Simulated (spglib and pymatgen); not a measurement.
NbClF₈ structure problem

Space group Pcca (No. 54); a = 9.823 Å, b = 5.867 Å, c = 10.454 Å, α = β = γ = 90.00°

```csv
atom,site,symmetry,x,y,z
Nb,4c,.2.,0.0000,0.6066,0.2500
Cl,4d,..2,0.2500,0.0000,0.0393
F,8f,1,0.1501,0.1118,0.4350
F,8f,1,0.1217,0.3851,0.1874
F,8f,1,0.3810,0.1406,0.1833
F,8f,1,0.5965,0.3614,0.0925
```

Primitive lattice vectors (Å):
```
 9.8230   0.0000   0.0000
 0.0000   5.8667   0.0000
 0.0000   0.0000  10.4535
```

**Question.** Give the reciprocal lattice vectors (with 2π) and the volume of the Brillouin zone.

**Answer.** rows in 1/Å:
```
0.6396  0.0000  0.0000
0.0000  1.0710  0.0000
0.0000  0.0000  0.6011
```

Zone volume 0.4118 Å⁻³.

**Question.** Reduce the Γ-centred 5×8×5 Monkhorst–Pack mesh by symmetry and time reversal: how many points are left?

**Answer.** 45 of 200.

The structure is the DFT-relaxed one (GGA, GGA+U or r2SCAN) of Materials Project entry mp-649253. Worked out with spglib and pymatgen to 0.01 Å.
